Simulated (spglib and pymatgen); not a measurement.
Simulated powder pattern, Fe Kα, λ = 1.93735 Å (kinematic, ideal powder, no thermal factors, no anomalous dispersion; the 14 strongest lines at most, above 1 %, up to 2θ = 90°):

```json
[
 {"2θ (°)": "31.76", "I/Imax (%)": "23"},
 {"2θ (°)": "36.53", "I/Imax (%)": "100"},
 {"2θ (°)": "36.99", "I/Imax (%)": "31"},
 {"2θ (°)": "37.46", "I/Imax (%)": "19"},
 {"2θ (°)": "42.70", "I/Imax (%)": "36"},
 {"2θ (°)": "48.68", "I/Imax (%)": "13"},
 {"2θ (°)": "49.66", "I/Imax (%)": "21"},
 {"2θ (°)": "49.90", "I/Imax (%)": "25"},
 {"2θ (°)": "55.85", "I/Imax (%)": "41"},
 {"2θ (°)": "57.21", "I/Imax (%)": "20"},
 {"2θ (°)": "59.63", "I/Imax (%)": "21"},
 {"2θ (°)": "61.50", "I/Imax (%)": "15"},
 {"2θ (°)": "65.29", "I/Imax (%)": "11"},
 {"2θ (°)": "67.27", "I/Imax (%)": "13"}
]
```

Task: To which candidate does the pattern belong?
A) GaAs, F-43m (No. 216), a = b = c = 5.7502 Å, α = β = γ = 90.00°
B) CdSe, F-43m (No. 216), a = b = c = 6.1405 Å, α = β = γ = 90.00°
C) CdAs, Pbca (No. 61), a = 6.0338 Å, b = 7.8732 Å, c = 8.0928 Å, α = β = γ = 90.00°
D) CdTe, P6₃mc (No. 186), a = b = 4.6333 Å, c = 7.6024 Å, α = β = 90.00°, γ = 120.00°

Result: C, CdAs, Pbca (No. 61), a = 6.0338 Å, b = 7.8732 Å, c = 8.0928 Å, α = β = γ = 90.00°

Other candidates: CdTe, DFT-relaxed, Materials Project mp-12779; GaAs, DFT-relaxed, Materials Project mp-2534; CdSe, DFT-relaxed, Materials Project mp-2691.

Structure: Materials Project mp-7373, relaxed with DFT. Analysis: spglib and pymatgen, 0.01 Å.
